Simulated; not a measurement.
# Stack of 2H-TaOSe under 2H-WSSe, shifted by two thirds of the diagonal in a perpendicular field, part 3 of 3

Wanted: the out-of-plane response of the stack of 2H-TaOSe under 2H-WSSe, shifted by two thirds of the diagonal. A positive field points along +c.

Plane-wave DFT, PBE-D4, built-in PAW.

So far. Step 6 (Atoms held, field 0.15 V/Å): The dipole is 0.0458 e·Å, 0.0807 e·Å from its value without field. Step 7 (Single point, field 0.25 V/Å): The dipole is 0.0998 e·Å, 0.135 e·Å from its value without field.

## (8) Single point, field -0.25 V/Å

File input.yaml:

```yaml
crystal:
  lattice:
    - [3.207347389, 0.0, 0.0]
    - [-1.6036736945, 2.7776443177, 0.0]
    - [0.0, 0.0, 26.9802635439]
  atoms:
    - { symbol: Se, position: [0.3333333333, 0.6666666667, 0.3335771715], spin: 0.01 }
    - { symbol: Ta, position: [0.0, 0.0, 0.400561895], spin: 0.18 }
    - { symbol: O, position: [0.3333333333, 0.6666666667, 0.4385769911], spin: 0.06 }
    - { symbol: Se, position: [0.0, 0.0, 0.5453258751] }
    - { symbol: W, position: [0.6666666667, 0.3333333333, 0.6090604197] }
    - { symbol: S, position: [0.0, 0.0, 0.6664228285] }
magnetization:
  spin_polarized: true
kpoints:
  mp_grid: { grid: [18, 18, 1] }
  band_path:
    path: [[0, 0, 0], [0.5, 0, 0], [0.33333333, 0.33333333, 0], [0, 0, 0]]
    npoints: 16
hamiltonian:
  xc: pbe
  dispersion: d4
scf:
  occupations: { method: fermi_dirac, width: 0.05 }
  convergence: { dr2_threshold: 1.0e-10 }
efield:
  axis: 3
  dipole_correction: true
  ramp_position: 0.97
  ramp_width: 0.06
  amplitude: -0.25
output:
  dos: { projected: true, e_range: [-6, 5] }
  bader: true
  write_potential: true
  write_density: true
  volumetric_format: npy
  elf: true
```

Command:

```sh
dft run input.yaml --threads 4 --pin off --max-ram 6144MiB --backend cpu --events-out ev --progress --plain --runs-dir out
```

Numbers of over 12 decimals in the logs are rounded to 6 here.

The program printed:

```text
[...]
Crystal: 6 atoms, lattice volume = 240.364 Å³
Basis set: ecut = 420 eV, 4795 PW (Γ)
Bands: 43, of which v1, the nominal top of the filled ones, is band 36 counted from 1 (35 counted from 0)
Symmetry: 6 space group operations
k-points: 37 of 324 (time reversal used)
[...]
Starting moments: Σ|m| = 0.25 μB on 3 of 6 sites
[...]
--- Bader charges: 6 sites ---
  site symbol  charge [e]  shift [e]    m [muB]
     0     Se     -0.6636     0.0030     0.0546
     1     Ta      1.8628     0.0024     0.4503
     2      O     -1.2113     0.0006     0.1127
     3     Se     -0.5042     0.0012     0.0027
     4      W      1.2242     0.0037     0.0016
     5      S     -0.7079     0.0025     0.0005
  estimated error of the sums over rays = 8.1e-4 e
[key lines of the parts left out:]
SCF converged after 18 iterations
Magnetization: 0.6223 μB (35.8112 up, 35.1888 down)
Free energy (F): -32730.595253 eV
Fermi energy:    2.397350 eV
Dipole field:    D = -0.126678 V/Å  (p = -0.168270 e·Å, saw-weighted, corrected)
```

Wall time 55 s (4 threads of Arm Neoverse V2, shared host); peak memory 1.2 GiB; 3.6 min of CPU time.

The dipole is -0.168 e·Å, -0.133 e·Å from its value without field.

## (9) Response, atoms held

This step: plane-wave DFT, PBE-D4, built-in PAW; response to a field along the normal, atoms held.

The dipoles give the slope, and the difference of two potentials shows where the field is screened.

This step gave:

```
equivalent conductor thickness p/(ε₀AE) : 10.90 Å
distance between the outer atoms        : 8.980 Å
```

Table of dipole of the cell by applied field:

```csv
applied field (V/Å),dipole of the cell (e·Å)
-0.250,-0.168
-0.030,-0.0510
0.000,-0.0349
0.030,-0.0188
0.150,0.0458
0.250,0.0998
```

The total moment by applied field:

```csv
applied field (V/Å),total moment (μB)
-0.250,0.622
-0.030,0.613
0.000,0.612
0.030,0.610
0.150,0.604
0.250,0.599
```

Local field over the applied field, running mean. From the potentials at -0.03 and 0.03 V/Å; running mean over 2.5 Å. The local field over applied field by z:

```csv
z (Å),local field over applied field
4.5,0.999
5.0,0.996
5.5,0.988
6.0,0.965
6.5,0.907
7.0,0.792
7.5,0.632
8.0,0.455
8.5,0.279
9.0,0.143
9.5,0.0774
10.0,0.0405
10.5,0.0267
11.0,0.0335
11.5,0.0371
12.0,0.0324
12.5,0.0430
13.0,0.0473
13.5,0.0434
14.0,0.0342
14.5,0.0188
15.0,0.00493
15.5,0.00962
16.0,0.0192
16.5,0.0253
17.0,0.0477
17.5,0.0969
18.0,0.187
18.5,0.328
19.0,0.503
19.5,0.675
20.0,0.827
20.5,0.926
21.0,0.972
21.5,0.990
22.0,0.997
22.5,0.999
```

Electrons, planar mean, per unit field. Induced electron density against z:

```csv
z (Å),induced electron density (e/Å³ per V/Å)
4.5,4.4e-6
5.0,1.6e-5
5.5,5.1e-5
6.0,1.6e-4
6.5,4.7e-4
7.0,0.00122
7.5,0.00267
8.0,0.00357
8.5,0.00158
9.0,0.00102
9.5,5.2e-4
10.0,-0.00121
10.5,2.7e-4
11.0,0.00108
11.5,-7.5e-4
12.0,-1.2e-5
12.5,-3.1e-4
13.0,-1.9e-5
13.5,3.0e-4
14.0,2.6e-4
14.5,3.3e-5
15.0,1.5e-4
15.5,1.7e-4
16.0,-6.7e-5
16.5,-0.00114
17.0,7.7e-4
17.5,-3.1e-4
18.0,-9.3e-4
18.5,-0.00218
19.0,-0.00359
19.5,-0.00223
20.0,-9.5e-4
20.5,-3.6e-4
21.0,-1.3e-4
21.5,-4.3e-5
22.0,-1.4e-5
22.5,-4.5e-6
```

By hand: between -0.03 and 0.03 V/Å the dipole changes by 0.03220 e·Å, a slope of 0.5367 e·Å²/V. A perfect conductor of thickness t has p = ε₀AEt, so t = 180.95 × 0.5367 / 8.909 = 10.90 Å (e/ε₀ = 180.95 V·Å, A in Å²).

The induced dipole is that of a conductor 10.90 Å thick.

## (10) The same run with other settings: efield.ramp_width = 0.15

This step: plane-wave DFT, PBE-D4, built-in PAW.

A run with a changed input: it repeats the earlier run at 0.03 V/Å with efield.ramp_width from 0.06 to 0.15.

Edit input.yaml of step 8 so:

```diff
@@ -29,7 +29,5 @@
   ramp_position: 0.97
-  ramp_width: 0.06
-  amplitude: -0.25
+  ramp_width: 0.15
+  amplitude: 0.03
 output:
-  dos: { projected: true, e_range: [-6, 5] }
-  bader: true
   write_potential: true
@@ -37,2 +35 @@
   volumetric_format: npy
-  elf: true
```

The program printed:

```text
[...]
Crystal: 6 atoms, lattice volume = 240.364 Å³
Basis set: ecut = 420 eV, 4795 PW (Γ)
Bands: 43, of which v1, the nominal top of the filled ones, is band 36 counted from 1 (35 counted from 0)
Symmetry: 6 space group operations
k-points: 37 of 324 (time reversal used)
[...]
Starting moments: Σ|m| = 0.25 μB on 3 of 6 sites
[...]
SCF iter   1: F=—  HF=-32727.413351 eV  |F-HF|=—  |Δ(HF+E_count)|=         —  Δρ=1.88e-2 (↑1.83e-2 ↓1.88e-2)  dr2=4.25e0  dr2_m=2.20e-3  M=0.157 μB ∫|m|=0.158 μB  β_m=0.80  ethr=3.10e-3  p=0.017 e·Å  D=1.26e-2 V/Å  ΔV_dip=-0.34 eV  dr2_dipole=1.87e-1  V_vac-E_F(+/−)=5.96/5.63 eV  ⟨swp⟩=10.0  Hψ=14223  notcnv=0
[...]
SCF iter  19: F=-32730.569014 eV  HF=-32730.569014 eV  |F-HF|=1.46e-11  |Δ(HF+E_count)|=  2.22e-10  Δρ=3.23e-8 (↑2.83e-8 ↓3.23e-8)  dr2=4.02e-12  dr2_m=7.00e-13  M=0.610 μB ∫|m|=0.619 μB  ethr=1.00e-12  p=-0.019 e·Å  D=-1.41e-2 V/Å  ΔV_dip=0.38 eV  dr2_dipole=3.01e-13  V_vac-E_F(+/−)=5.94/4.89 eV  ⟨swp⟩=10.5  Hψ=10608  notcnv=0
SCF 1 converged in 19 iterations: F = -32730.569014 eV  dr2 = 4.02e-12
[...]
SCF converged after 19 iterations
Magnetization: 0.6102 μB (35.8051 up, 35.1949 down)
Absolute magnetization: 0.6187 μB (∫|ρ↑−ρ↓|, with the PAW one-centre terms)
[...]
Per-site moments (μB) at R_I (Å): [(0.014510, 1.067350), (0.187381, 0.873195), (0.064764, 0.873195), (0.000737271, 1.042407), (0.00109606, 0.995507), (0.00030188, 0.995507)]
Free energy (F): -32730.569014 eV
[...]
Internal energy: -32730.551737 eV  (E = F + TS)
E sigma→0 (E₀):  -32730.560376 eV
Entropy (-TS):   -0.017277 eV (-2.880 meV/atom)
Fermi energy:    2.305547 eV
Dipole field:    D = -0.014140 V/Å  (p = -0.018782 e·Å, saw-weighted, corrected)
Work function:   not extracted (applied field tilts the vacuum); planar V_es + V_field profile in the machine report
[...]
--- Band table (eV; the first three rows and the last of 74) ---
  k-point 0 ↑: bands = [... 32 lower, 1.4945, 1.4945, 2.1215, 3.3188, 5.3034, 5.3034, 5.4803, 5.5525, ... 3 higher]
  k-point 1 ↑: bands = [... 32 lower, 1.3052, 1.4484, 2.1113, 3.2786, 5.2245, 5.3175, 5.3525, 5.4277, ... 3 higher]
  k-point 2 ↑: bands = [... 32 lower, 1.0810, 1.3315, 2.0496, 3.0795, 4.8928, 5.1345, 5.2228, 5.2787, ... 3 higher]
  k-point 36 ↓: bands = [... 32 lower, -0.1000, 0.1383, 2.3160, 2.4927, 4.1699, 4.6506, 5.3918, 6.0201, ... 3 higher]
```

Elapsed: 45 s, on 4 threads; peak memory 1.2 GiB; 2.9 min of CPU time.

Numbers from this step:

| Quantity | Value |
| --- | --- |
| energy at zero smearing | -32730.5604 eV |
| total moment | 0.6102 μB |
| site moments | 0.01451, 0.1874, 0.06476, 7.37e-4, 0.001096, 3.02e-4 μB |
| dipole along the normal | -0.01878 e·Å |

Deep bands are left out, so band numbers here count from the lowest band kept and differ from the log's. The electronic bands at the labelled points (eV, zero at the Fermi level; # counts the bands kept):

```csv
point,up #11,up #12,up #13,up #14,down #11,down #12,down #13,down #14
Γ,-0.81,-0.81,-0.18,1.01,-0.63,-0.63,-0.17,1.46
halfway,-1.52,-1.28,-0.87,-0.20,-1.52,-1.15,-0.87,0.26
M,-1.36,-0.95,-0.92,-0.61,-1.29,-0.95,-0.92,-0.12
halfway,-2.28,-2.13,-0.35,-0.30,-2.25,-2.08,-0.35,0.20
K,-2.41,-2.23,-0.38,0.01,-2.41,-2.17,0.01,0.19
halfway,-1.84,-1.40,-0.72,-0.25,-1.73,-1.39,-0.72,0.21
Γ,-0.81,-0.81,-0.18,1.01,-0.63,-0.63,-0.17,1.46
```

```csv
quantity,this run,earlier run,difference
dipole along the normal (e·Å),-0.01878,-0.01878,-6.4e-7
total moment (μB),0.6102,0.6102,-2.1e-8
```

Nothing in the table moves by 0.01 in its unit (for the dipole 0.5 % and 5e-5 e·Å).

## (11) Varying the input

An input spoilt on purpose, to show how the run answers: it repeats the earlier run at 0.03 V/Å with efield.axis from 3 to 1, and scf.max_iter set to 80.

Edit input.yaml of step 10 so:

```diff
@@ -25,7 +25,8 @@
   convergence: { dr2_threshold: 1.0e-10 }
+  max_iter: 80
 efield:
-  axis: 3
+  axis: 1
   dipole_correction: true
   ramp_position: 0.97
-  ramp_width: 0.15
+  ramp_width: 0.06
   amplitude: 0.03
```

The program printed:

```text
Engine: dft, aarch64-unknown-linux-gnu
Pseudopotentials: kind: paw
Pseudopotential: Se, paw, valence charge 16, recommended cutoff 420 eV (normal), Se.paw
Pseudopotential: Ta, paw, valence charge 13, recommended cutoff 420 eV (normal), Ta.paw
Pseudopotential: O, paw, valence charge 6, recommended cutoff 420 eV (normal), O.paw
Pseudopotential: W, paw, valence charge 14, recommended cutoff 420 eV (normal), W.paw
Pseudopotential: S, paw, valence charge 6, recommended cutoff 420 eV (normal), S.paw
Functional definition: PBE
  parameter kappa = 0.804
  parameter beta = 0.066725
  exchange = pbe_x(kappa = kappa, mu = beta*pi^2/3)
  correlation = pbe_c(beta = beta)
Crystal: 6 atoms, lattice volume = 240.364 Å³
Basis set: ecut = 420 eV, 4795 PW (Γ)
Bands: 43, of which v1, the nominal top of the filled ones, is band 36 counted from 1 (35 counted from 0)
Symmetry: 2 space group operations
k-points: 91 of 324 (time reversal used)
Non-local potential: Se, projectors of the file, l = 0: 2, l = 1: 2, l = 2: 3, l = 3: 1
Non-local potential: Ta, projectors of the file, l = 0: 3, l = 1: 2, l = 2: 2, l = 3: 1
Non-local potential: O, projectors of the file, l = 0: 2, l = 1: 2, l = 2: 1
Non-local potential: W, projectors of the file, l = 0: 3, l = 1: 2, l = 2: 2, l = 3: 1
Non-local potential: S, projectors of the file, l = 0: 2, l = 1: 2, l = 2: 2
PAW form: soft (Blöchl's): semilocal exchange-correlation on the pseudo side does not see the compensation charge
PAW one-centre angular grid: Se, 590 points (default); XC on 64 Gauss nodes
PAW one-centre angular grid: Ta, 590 points (default); XC on 64 Gauss nodes
PAW one-centre angular grid: O, 110 points (default); XC on 64 Gauss nodes
PAW one-centre angular grid: W, 590 points (default); XC on 64 Gauss nodes
PAW one-centre angular grid: S, 110 points (default); XC on 64 Gauss nodes
Initial density: superposition of atomic densities (neutral atoms: chi_scale 0, normalization atom, screened)
Starting moments: Σ|m| = 0.25 μB on 3 of 6 sites
Initial wavefunctions: pseudopotential atomic-orbital guess
Functional: x = pbe(κ = 0.804, μ = 0.219515), c = pbe(β = 0.066725)
Error: efield: ion 1 (Ta) at fractional coordinate 0.0000 along the field axis lies inside the sawtooth ramp with 2 of the planes that the density is read on at each end, [0.8867, 0.1133] — the ramp must sit in vacuum (an ion there feels the fictitious reversed slope); set or move the ramp (efield.ramp_position / ramp_width) or move the geometry
```

It took 0.43 s on 4 threads; peak memory 0.91 GiB.

The run ended with an error.

The program's message: “Error: efield: ion 1 (Ta) at fractional coordinate 0.0000 along the field axis lies inside the sawtooth ramp with 2 of the planes that the density is read on at each end, [0.8867, 0.1133] — the ramp m …”

The fault put into the input: the field along an axis without vacuum.

## (12) Results

| Quantity | Value |
| --- | --- |
| gap without field | none |
| work function, upper face | 5.74 eV |
| step between the vacuum levels | 0.709 eV |
| equivalent conductor thickness, atoms held | 10.9 Å |

The induced dipole equals that of a perfect conductor 10.90 Å thick, while the outer atoms lie 8.98 Å apart. The two faces differ: the vacuum level above lies 0.71 eV higher than the one below. There is no gap over 0.03 eV, with or without the field. For an open d or f shell that can be the fault of a semilocal functional without a Hubbard term. The magnetic order is the one reached from the typed start; other orders were not compared. Spin-orbit coupling is left out, which matters for the bands of elements this heavy.

[Logs are printed without paths, hosts, clocks, repeated set-up lines and the standing remarks that a program may print on its own settings, such as how far it seeks lower states.]

[Hosts, paths, dates, database ids (printed as entryN), source tags and the programs' standing remarks are cut or masked in the printed files.]

[Maps of the electrostatic potential energy from the program leave out the sawtooth potential of an applied field or a dipole correction, so their vacuum need not be flat; planar profiles and work functions include it.]
